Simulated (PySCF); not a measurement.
Gas-phase reaction: 2 SiF4 + 3 Si2H6 ⇌ 2 SiH3F + 6 SiH2F

Energies from PySCF, thermal terms from the rigid-rotor harmonic-oscillator model, ideal gas at 1 bar. † marks an energy on the PBE0/def2-TZVP geometry and frequencies; other levels use their own. CCSD(T) freezes the core. 6-31G* has spherical d functions here. Open shells (unrestricted): SiH2F (multiplicity 2); the rest are closed-shell singlets. B3LYP is the form with VWN-RPA correlation. SiH2F: computed as isolated molecules; such fragments, hydroxides, amides, oligomers or adducts are transient or little studied in the gas. CCSD(T) isn't extrapolated to the basis-set limit.

| level | ΔH°(298 K), kJ |
|---|---|
| B3LYP/def2-TZVP† | 1086 |
| CCSD(T)/def2-SVP† | 1148 |
| CCSD(T)/def2-TZVPP† | [?] |
| HF/6-31G* | [?] |
| PBE0/def2-QZVP† | 1134 |
| PBE0/def2-SVP† | [?] |
| PBE0/def2-TZVP | 1141 |
| r2SCAN/def2-TZVP† | [?] |
| ωB97M-V/def2-TZVP† | 1198 |

### Question
Complete the blanks.

### Answer

- CCSD(T)/def2-TZVPP†, ΔH°(298 K), kJ: 1187
- HF/6-31G*, ΔH°(298 K), kJ: 970
- PBE0/def2-SVP†, ΔH°(298 K), kJ: 1154
- r2SCAN/def2-TZVP†, ΔH°(298 K), kJ: 1129
